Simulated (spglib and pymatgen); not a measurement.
Film: CaSmB12, P4/mmm (No. 123), a = b = 4.1198 Å, c = 8.2499 Å, α = β = γ = 90.00°.

Substrate: Si, Fd-3m, origin choice 1 (No. 227), a = b = c = 5.4437 Å, α = β = γ = 90.00°; face (001).

Task: How well do low-index faces of CaSmB12 match Si (001)? Give a small common cell within about 3 % in length and 1 % in angle.

Result: One answer among several that fit: lattice matching after Zur and McGill, cells up to 250 Å², about 3 % in length and 1 % in angle, strain as put on the film; geometry alone, chemistry at the interface ignored.

```csv
film face,film meshes,substrate meshes,area (Å²),side 1 (Å),side 2 (Å),angle (°),strain 1 (%),strain 2 (%)
(001),8,9,133.4,11.55,11.55,90.0,-0.9,-0.9
(100),4,9,133.4,11.55,11.55,90.0,-1.0,-1.0
(110),none,–,–,–,–,–,–,–
(101),5,13,192.6,12.17,15.87,85.6,-1.6,+2.9
```

Si: The structure is the DFT-relaxed one (GGA, GGA+U or r2SCAN) of Materials Project entry mp-149.

Coordinates from mp-1227050 of the Materials Project (computed, not measured). By spglib and pymatgen, symprec 0.01 Å.
